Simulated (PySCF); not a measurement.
Precursor series Nb F-OH. All species are isolated molecules in the gas phase. One relaxed conformer stands for each flexible species; it need not be the lowest.

All values below come from PBE-D3(BJ)/def2-TZVP // r2SCAN-D4/def2-SVP run with PySCF 2.14.0. All candidates: neutral, multiplicity 1. 

```yaml
LUMO: -2.41 eV
HOMO: -6.92 eV
HOMO–LUMO gap: 4.51 eV
```

### Question
Say which member has these values.
(A) [Nb(OH)5]
(B) [Nb(F)3(OH)2]
(C) [Nb(F)4(OH)]
(D) [Nb(F)5]

### Answer
A, [Nb(OH)5]. The others give [Nb(F)4(OH)]: -3.54 eV, -9.18 eV, 5.64 eV; [Nb(F)5]: -4.20 eV, -10.21 eV, 6.01 eV; [Nb(F)3(OH)2]: -3.27 eV, -8.49 eV, 5.22 eV
